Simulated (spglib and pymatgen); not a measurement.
```
LiSm(CuP)2
1.0
    4.01217     0.00000     0.00000
   -2.00608     3.47464     0.00000
    0.00000     0.00000     6.66571
Li Sm Cu P
1 1 2 2
Direct
  0.00000   0.00000   0.50000
  0.00000   0.00000   0.00000
  0.66667   0.33333   0.65929
  0.33333   0.66667   0.34071
  0.66667   0.33333   0.26735
  0.33333   0.66667   0.73265
```

Question: Give the reciprocal lattice vectors (with 2π) and the volume of the Brillouin zone.

Answer: rows in 1/Å:
```
1.5660  0.9041  0.0000
0.0000  1.8083  0.0000
0.0000  0.0000  0.9426
```

Zone volume 2.669 Å⁻³.

Question: How many irreducible k-points remain of a Γ-centred 13×13×7 mesh, with time reversal?

Answer: 126 of 1183.

Question: Which high-symmetry points and path would a band plot use?

Answer: One answer among several that fit: the path of Hinuma et al. (seekpath, lattice type hP2): Γ–M, M–K, K–Γ, Γ–A, A–L, L–H, H–A, L–M, H–K.

```
point      k1      k2      k3
-----  ------  ------  ------
Γ      0.0000  0.0000  0.0000
M      0.5000  0.0000  0.0000
K      0.3333  0.3333  0.0000
A      0.0000  0.0000  0.5000
L      0.5000  0.0000  0.5000
H      0.3333  0.3333  0.5000
```

The structure is the DFT-relaxed one (GGA, GGA+U or r2SCAN) of Materials Project entry mp-973019. By spglib and pymatgen, symprec 0.01 Å.
